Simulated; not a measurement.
Short convergence ladders for MgSe (P3m1, 4 atoms in the cell)

```
MgSe
1.0
    4.23413     0.00000     0.00000
   -2.11707     3.66687     0.00000
    0.00000     0.00000     6.83717
Mg Se
2 2
Cartesian
  2.11707   1.22229   3.45703
  0.00000   2.44458   6.82562
  2.11707   1.22229   5.99408
  0.00000   2.44458   2.57549
```

Base method: LDA (PW92), default PAW files made with PBE (plane waves).

Base settings: basis.ecutwfc = 420 eV; kpoints.mp_grid.grid = 7 7 4; hamiltonian.xc = lda; hamiltonian.pseudopotentials = {kind: paw} (the program's default PAW files); scf.occupations.method = fixed.

The count of work is k-points × plane waves × bands × iterations; it is no time. 

**The cutoff for other potential files**

Level: DFT, LDA (PW92), plane waves, harder PAW files (source: dft) made with PBE.

In this ladder: hamiltonian.pseudopotentials = {kind: paw, source: dft}.

The second cell is the first with its lattice scaled by 0.98.

The mesh stays at the base's, so the ladder's end is converged at best in this setting alone.

The first pressure column holds the program's estimate of the finite-basis (Pulay) stress, which hides part of the cutoff error; the other is without it.

Only quantities that move along the ladder and can be compared are tabulated.

| basis.ecutwfc | free energy less the last step's (meV/atom) | energy of the compressed cell less the first (meV/atom) | pressure (GPa) | pressure without the Pulay estimate (GPa) | largest difference of a force vector from the last step's (eV/Å) | count of work / last |
|---|---|---|---|---|---|---|
| 280 eV | 8649.59 | -33.58 | -3.79 | -255.60 | 0.175 | 0.11 |
| 340 eV | 1753.52 | -17.68 | -2.16 | -68.45 | 0.006 | 0.14 |
| 435 eV | 101.66 | -7.15 | -2.13 | -7.97 | 0.001 | 0.23 |
| 525 eV | 4.51 | -7.59 | -2.15 | -2.47 | 0.000 | 0.27 |
| 620 eV | 0.73 | -7.60 | -2.15 | -2.16 | 0.000 | 0.36 |
| 745 eV | 0.34 | -7.60 | -2.15 | -2.15 | 0.000 | 0.47 |
| 930 eV | 0.11 | -7.60 | -2.15 | -2.15 | 0.000 | 0.65 |
| 1240 eV | 0.00 | -7.60 | -2.15 | -2.15 | 0.000 | 1.0 |

Coarsest basis.ecutwfc that holds the free energy within 1 meV/atom of the last step, with all finer ones: 620 eV, at 0.36 of the last step's count of work; the step before is off by 4.5 meV/atom.

Coarsest basis.ecutwfc that holds the energy of the compressed cell less the first within 2 meV/atom of the last step, with all finer ones: 435 eV, at 0.23 of the last step's count of work; the step before is off by 10 meV/atom.

Coarsest basis.ecutwfc that holds the forces within 0.01 eV/Å of the last step, with all finer ones: 340 eV, at 0.14 of the last step's count of work; the step before is off by 0.17 eV/Å.

The energy difference between the two cells stays within 1 meV/atom of the last step's from 435 eV on, the total only from 620 eV on: much of the error is common to both cells and cancels.

At the lowest cutoff the pressure without the Pulay estimate lies 253 GPa under the last step's, the usual sign of Pulay stress in an incomplete plane-wave basis.

**The density cutoff**

The second cell is the first with its lattice scaled by 0.98.

The mesh stays at the base's, so the ladder's end is converged at best in this setting alone.

Only quantities that move along the ladder and can be compared are tabulated.

| basis.ecutrho_ratio | free energy less the last step's (meV/atom) | energy of the compressed cell less the first (meV/atom) | pressure (GPa) |
|---|---|---|---|
| 2 | -2.60 | -7.50 | -2.04 |
| 3 | -0.02 | -7.80 | -2.16 |
| 4 | -0.01 | -7.80 | -2.16 |
| 5 | 0.00 | -7.80 | -2.16 |
| 6 | 0.00 | -7.80 | -2.16 |
| 8 | 0.00 | -7.80 | -2.16 |
| 10 | 0.00 | -7.80 | -2.16 |
| 12 | 0.00 | -7.80 | -2.16 |
| 16 | 0.00 | -7.80 | -2.16 |

Coarsest basis.ecutrho_ratio that holds the pressure within 0.1 GPa of the last step, with all finer ones: 3; the step before is off by 0.12 GPa.

Coarsest basis.ecutrho_ratio that holds the energy of the compressed cell less the first within 0.2 meV/atom of the last step, with all finer ones: 3; the step before is off by 0.30 meV/atom.

Coarsest basis.ecutrho_ratio that holds the free energy within 2 meV/atom of the last step, with all finer ones: 3; the step before is off by 2.6 meV/atom.

The energy difference between the two cells stays within 1 meV/atom of the last step's from 2 on, the total only from 3 on: much of the error is common to both cells and cancels.

**The relaxed cell against the cutoff**

On MgSe (P6_3mc, 4 atoms in the cell): atoms on their sites.

In this ladder: relax = cell and atoms.

The mesh stays at the base's, so the ladder's end is converged at best in this setting alone.

Only quantities that move along the ladder and can be compared are tabulated.

```tsv
basis.ecutwfc	relaxed volume (Å³/atom)	relaxation steps
210 eV	24.995	54
250 eV	25.255	16
295 eV	25.304	8
355 eV	25.315	3
420 eV	25.314	3
505 eV	25.313	3
630 eV	25.313	3
840 eV	25.313	3
```

Coarsest basis.ecutwfc that holds the relaxed volume within 0.127 Å³/atom of the last step, with all finer ones: 250 eV; the step before is off by 0.32 Å³/atom.

At the lowest cutoff the cell relaxes to a volume 1.3 % smaller than at the highest. The program relaxes on a stress corrected for the finite basis.

On the base run: the starting cell comes from a database of computed structures (which also holds hypothetical and non-ambient phases and stackings), without a prior relaxation at this level. Its lattice was rescaled by up to half a per cent. One atom was moved a little off its site on purpose.

Keys are those of the program.
